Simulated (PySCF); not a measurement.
Gas-phase reaction: 3 GeF2 + NF3 ⇌ 3 GeF3 + N

Energies from PySCF, thermal terms from the rigid-rotor harmonic-oscillator model, ideal gas at 1 bar. † marks an energy on the PBE0/def2-TZVP geometry and frequencies; other levels use their own. CCSD(T) freezes the core. Open shells (unrestricted): GeF3 (multiplicity 2), N (multiplicity 4); the rest are closed-shell singlets. B3LYP is the form with VWN-RPA correlation. Ge: all electrons, no relativistic terms. GeF3: computed as isolated molecules; such fragments, hydroxides, amides, oligomers or adducts are transient or little studied in the gas. CCSD(T) isn't extrapolated to the basis-set limit; its ΔH°(298 K) is -114.5 kJ in def2-SVP and -109.0 kJ in def2-TZVPP. The harmonic model lacks anharmonicity and excited electronic states, which grow with temperature; levels with a mode under 35 cm⁻¹ are left out.

| level | ΔE electronic, kJ | ΔH°(298 K), kJ | ΔS°(298 K), J/K | ΔG°(1200 K), kJ |
|---|---|---|---|---|
| B3LYP/def2-TZVP† | 10 | 8 | -20 | 17 |
| CCSD(T)/def2-SVP† | -112 | -115 | -20 | -106 |
| HF/def2-TZVP† | -485 | -488 | -20 | -479 |
| PBE0/def2-QZVP† | -34 | -37 | -20 | -28 |
| PBE0/def2-TZVP | -31 | -34 | -20 | -25 |
| ωB97M-V/def2-TZVP† | -4 | -7 | -20 | 2 |
ΔH° is lowest at HF/def2-TZVP† and highest at B3LYP/def2-TZVP†. No reference value is set beside these.
